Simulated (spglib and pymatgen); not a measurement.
An unreduced description of a crystal follows.

```yaml
crystal:
  lattice:
    - [-1.25459, 4.71907, 7.22563]
    - [2.70086, 3.24855, 0.93956]
    - [-3.14456, 0.06254, -11.11233]
  atoms:
    - { symbol: Ge, position: [0.30716, 0.13849, 0.77510] }
    - { symbol: Ge, position: [0.07342, 0.63849, 0.04136] }
    - { symbol: Ge, position: [0.30716, 0.90475, 0.54136] }
    - { symbol: Ge, position: [0.54090, 0.40475, 0.27510] }
    - { symbol: In, position: [0.80716, 0.02162, 0.15823] }
    - { symbol: In, position: [0.80716, 0.52162, 0.65823] }
    - { symbol: Nd, position: [0.30716, 0.20191, 0.33852] }
    - { symbol: Nd, position: [0.94658, 0.70191, 0.47794] }
    - { symbol: Nd, position: [0.30716, 0.84133, 0.97794] }
    - { symbol: Nd, position: [0.66774, 0.34133, 0.83852] }
```

Q: Find the space group, the conventional cell and the occupied Wyckoff positions.

A: Tetragonal, point group 4/mmm, Pearson symbol tP10; the primitive cell holds 10 atoms. Sites, in one of the equivalent choices of origin:

Space group P4/mbm (No. 127); a = 7.5712 Å, b = 7.5712 Å, c = 4.3279 Å, α = 90.00°, β = 90.00°, γ = 90.00°

```json
[
 {"atom": "Nd", "site": "4h", "symmetry": "m.2m", "x": "0.1803", "y": "0.3197", "z": "0.5000"},
 {"atom": "In", "site": "2a", "symmetry": "4/m..", "x": "0.0000", "y": "0.0000", "z": "0.0000"},
 {"atom": "Ge", "site": "4g", "symmetry": "m.2m", "x": "0.3831", "y": "0.1169", "z": "0.0000"}
]
```

The structure is the DFT-relaxed one (GGA, GGA+U or r2SCAN) of Materials Project entry mp-20575. Analysis: spglib and pymatgen, 0.01 Å.
